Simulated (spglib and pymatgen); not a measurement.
Space group Pnma (No. 62); a = 6.9024 Å, b = 4.3027 Å, c = 7.1931 Å, α = 90.00°, β = 90.00°, γ = 90.00°

| atom | site | symmetry | x | y | z |
|---|---|---|---|---|---|
| Y | 4c | .m. | 0.4831 | 0.2500 | 0.1986 |
| Ga | 4c | .m. | 0.1819 | 0.7500 | 0.0822 |
| Ni | 4c | .m. | 0.2014 | 0.2500 | 0.9103 |

### Question
Decompose the zone-centre vibrations into irreducible representations and say which are IR or Raman active.

### Answer
Point group mmm, 12 atoms in the primitive cell, 36 modes. Γ = 6Ag + 3B1g + 6B2g + 3B3g + 3Au + 6B1u + 3B2u + 6B3u. Acoustic: B1u + B2u + B3u. IR active: 5B1u + 2B2u + 5B3u. Raman active: 6Ag + 3B1g + 6B2g + 3B3g. Silent: 3Au. (Labels as in phonopy's character tables, standard setting.)

Coordinates from mp-1102603 of the Materials Project (computed, not measured). Analysis: spglib and pymatgen, 0.01 Å.
